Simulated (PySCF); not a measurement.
Gas-phase reaction: Sn2O2 + 4 ClO → 2 SnCl2 + 3 O2

Method: PySCF energies (xtb for GFN2) plus ideal-gas RRHO corrections (1 bar). † marks an energy on the PBE0/def2-TZVP geometry and frequencies; other levels use their own. Open shells (unrestricted): ClO (multiplicity 2, electronic degeneracy 4), O2 (multiplicity 3); the rest are closed-shell singlets. GFN2 has no spin-polarisation term. Spin-orbit splitting is ignored; it lowers the true energy and changes the entropy of ClO. B3LYP is the form with VWN-RPA correlation. Sn: scalar-relativistic def2 core potential, no spin-orbit coupling. Sn2O2: computed as isolated molecules; such fragments, hydroxides, amides, oligomers or adducts are transient or little studied in the gas. The harmonic model lacks anharmonicity and excited electronic states, which grow with temperature; levels with a mode under 35 cm⁻¹ are left out. Soft modes under 120 cm⁻¹ make the harmonic entropy rough for SnCl2.

ΔH° and ΔS° at 298 K: B3LYP/def2-TZVP† -611 kJ, 6 J/K; BLYP/def2-TZVP† -573 kJ, 6 J/K; GFN2-xTB -231 kJ, 0 J/K.

Q: With the heat capacities included, give log10 K (1 bar) at 500, 1200, 1400, 1600, 2000 K from B3LYP/def2-TZVP†, BLYP/def2-TZVP†, GFN2-xTB.

A: 
| T (K) | B3LYP/def2-TZVP† | BLYP/def2-TZVP† | GFN2-xTB |
|---|---|---|---|
| 500 | 64.1 | 60.2 | 24.1 |
| 1200 | 26.7 | 25.1 | 9.8 |
| 1400 | 22.9 | 21.5 | 8.3 |
| 1600 | 20.0 | 18.8 | 7.2 |
| 2000 | 16.0 | 15.0 | 5.6 |
